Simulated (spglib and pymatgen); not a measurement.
## Nd$_{3}$GaNiSe$_{7}$: one structure

Given:

```
Nd3GaNiSe7
1.0
   10.27870     0.00000     0.00000
   -5.13935     8.90162     0.00000
    0.00000     0.00000     6.51422
Nd Ga Ni Se
6 2 2 14
Cartesian
  2.72134   1.92641   4.69779
 -0.30765   3.31996   1.44068
  7.24971   1.39355   4.69779
  2.41801   6.97521   1.44068
  5.44700   5.58166   4.69779
 -2.11036   7.50807   1.44068
  5.13935   2.96721   1.95199
  0.00000   5.93441   5.20910
  0.00000   0.00000   2.69213
  0.00000   0.00000   5.94924
  4.91137   0.75202   2.92143
  1.80442   4.62938   6.17854
  7.17175   3.87737   2.92143
  0.22798   8.14960   6.17854
  3.33493   4.27223   2.92143
 -2.03240   5.02425   6.17854
  5.13935   2.96721   6.06604
  0.00000   5.93441   2.80893
 -3.27854   8.02775   4.20753
  1.68719   1.17458   0.95042
 -0.17362   2.04844   4.20753
  8.41789   0.87386   0.95042
  3.45216   7.72704   4.20753
  5.31297   6.85318   0.95042
```

Question: Reduce this cell to its standard setting and name the space group.

Answer: Hexagonal, point group 6, Pearson symbol hP24; the primitive cell holds 24 atoms. Sites, in one of the equivalent choices of origin:

Space group P6₃ (No. 173); a = 10.2787 Å, b = 10.2787 Å, c = 6.5142 Å, α = 90.00°, β = 90.00°, γ = 120.00°

```
atom  site  symmetry       x       y       z
----  ----  --------  ------  ------  ------
Nd      6c         1  0.1565  0.3730  0.2212
Ga      2b       3..  0.6667  0.3333  0.2996
Ni      2a       3..  0.0000  0.0000  0.4133
Se      6c         1  0.5201  0.0845  0.4485
Se      2b       3..  0.3333  0.6667  0.4312
Se      6c         1  0.2301  0.1320  0.1459
```

Coordinates from mp-1190815 of the Materials Project (computed, not measured). (spglib and pymatgen; tolerance 0.01 Å.)
